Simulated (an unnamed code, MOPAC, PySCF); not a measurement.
Reaction (SMILES): Fc1[c-]scc1 -> Fc1c[c-]sc1

Property: isomerisation energy (enthalpy at 298 K), in kcal/mol. Set-up: valence correlation only; 6-31G* and kin with 6d, 5d where marked; non-relativistic; spin-orbit terms left out; LANL2DZ with its own core potentials from Na on; no dispersion term unless named. Basis-set limits of correlation are two-point, X^-3; Hartree-Fock from the larger set. First-principles rows: single points at B3LYP-D3(BJ) geometries (unnamed code), with unscaled harmonic terms from B3LYP/6-31G* (unnamed code) at its own minima. Semi-empirical rows: MOPAC heats of formation at their own minima for 298 K. Sets without +, aug- or the D of def2-TZVPD hold no diffuse functions, which anions need.

Coupled cluster (unnamed code) is a level with limits of its own, used here on species with T1 under 0.025 (0.045 for open shells) and stable references: CCSD(T)/CBS(aug-cc-pV(T+d)Z,aug-cc-pV(Q+d)Z).

Value to compare with, CCSD(T)/CBS(aug-cc-pV(T+d)Z,aug-cc-pV(Q+d)Z) (unnamed code): 3.4 kcal/mol.

```tsv
level	program	isomerisation energy (enthalpy at 298 K) (kcal/mol)	difference
AM1	MOPAC	-1.6	-5.0
HF/6-31G*	unnamed code	0.4	-3.0
PBE/LANL2DZ	unnamed code	2.3	-1.1
BP86/6-31G* (5d)	PySCF	2.4	-1.0
B3LYP/STO-3G	unnamed code	-0.8	-4.2
B3LYP/6-31G*	unnamed code	2.2	-1.2
B3LYP/6-31G**	unnamed code	2.2	-1.2
MP2/3-21G	unnamed code	0.1	-3.3
MP2/LANL2DZ	unnamed code	2.2	-1.2
wB97M-V/def2-TZVPD	unnamed code	3.3	-0.1
wB97X-V/def2-TZVPD	unnamed code	3.2	-0.2
```

Among the 9 habitual levels, AM1 lies farthest from CCSD(T)/CBS(aug-cc-pV(T+d)Z,aug-cc-pV(Q+d)Z) (unnamed code) (-5.0 kcal/mol); 0 of 9 lie above it, and their mean absolute difference is 2.4 kcal/mol, the median 1.2. One case shows no general order.

The levels are drawn from those run, B3LYP/6-31G* more often than the rest, none by its result; left out are runs that failed, that the program found above a lower state of the same kind, or whose <S^2> lies over 0.5 above the pure value.
